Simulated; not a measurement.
Input for the program: R-CCSD(T)/def2-SVPD on CH4S (SMILES CS) with ghost functions, monomers drawn apart or pushed together.

Input for the program:
```yaml
crystal:
  periodic: [false, false, false]
  atoms:
    - {symbol: C, position_ang: [-1.01660081, -0.46172680, 5.04244600]}
    - {symbol: S, position_ang: [0.46384063, 0.58411876, 4.85818933]}
    - {symbol: H, position_ang: [-0.93360273, -1.11231654, 5.91026743]}
    - {symbol: H, position_ang: [-1.85250946, 0.21970880, 5.19126032]}
    - {symbol: H, position_ang: [-1.19348561, -1.04721952, 4.14242111]}
    - {symbol: H, position_ang: [1.34445189, -0.40996655, 4.66036739]}
basis:
  gaussian:
    orbitals: def2-SVPD
    ghost_atoms:
      - {symbol: As, position_ang: [-0.13148518, -0.15400276, -0.13367455]}
      - {symbol: H, position_ang: [-1.11561186, 0.95844031, 0.20072806]}
      - {symbol: H, position_ang: [-0.43260180, -0.05964993, -1.63022545]}
      - {symbol: H, position_ang: [1.03393910, 0.81885468, -0.24129428]}
magnetization: {spin_polarized: false}
correlation: {method: ccsd_t, electrons: outside_noble_gas}
scf: {lower_state_search: off}
```

Program output:

```
Functional definition: HF
[...]
these checks for a lower state are left out or cut short: stability, starts, cluster_reference, orbital_swaps, neighbouring_geometries, increment
integrals: 0.30 GiB planned
1223 factors; integrals over basis functions are off by at most 1.1e-3 eV
mean field: 0.29 GiB planned
mean field evaluation 1: about -11906.1391 eV, gradient 1.6e1 eV
mean field evaluation 2: about -11906.1407 eV, gradient 1.6e1 eV
mean field evaluation 4: about -11907.0197 eV, gradient 1.8e0 eV
mean field evaluation 8: about -11907.0336 eV, gradient 6.7e-5 eV
mean field -11907.03358717 eV, -437.5754134512 hartree, gradient 2.1e-6 eV, S^2 0.000000; 0 other end points of the search recorded, 0 dependent functions left out
6 core orbitals not correlated
reference -11907.03358717 eV, -437.5754134512 hartree; 7, 7 occupied and 128, 128 virtual orbitals, 1223 factors
second order -8.19323444 eV of doubles, -0.00000000 eV of singles
coupled cluster: 0.84 GiB planned
cycle   1  -8.86161594 eV  change   -6.7e-1 eV  update   6.2e-2
cycle   2  -9.11825570 eV  change   -2.6e-1 eV  update   1.9e-2
cycle   3  -9.14460367 eV  change   -2.6e-2 eV  update   5.5e-3
cycle   4  -9.14466145 eV  change   -5.8e-5 eV  update   1.5e-3
cycle   5  -9.14443925 eV  change    2.2e-4 eV  update   4.0e-4
cycle   6  -9.14440891 eV  change    3.0e-5 eV  update   1.4e-4
cycle   7  -9.14442107 eV  change   -1.2e-5 eV  update   4.4e-5
cycle   8  -9.14442458 eV  change   -3.5e-6 eV  update   1.7e-5
perturbative correction -0.28394644 eV, -0.0104348393 hartree
Total energy: -11916.46195819 eV, -437.9218996956 hartree
Checks for a lower state left out: stability, starts, cluster_reference, orbital_swaps, neighbouring_geometries, increment
```

The run converged.

Cost: roughly 8 core-seconds.
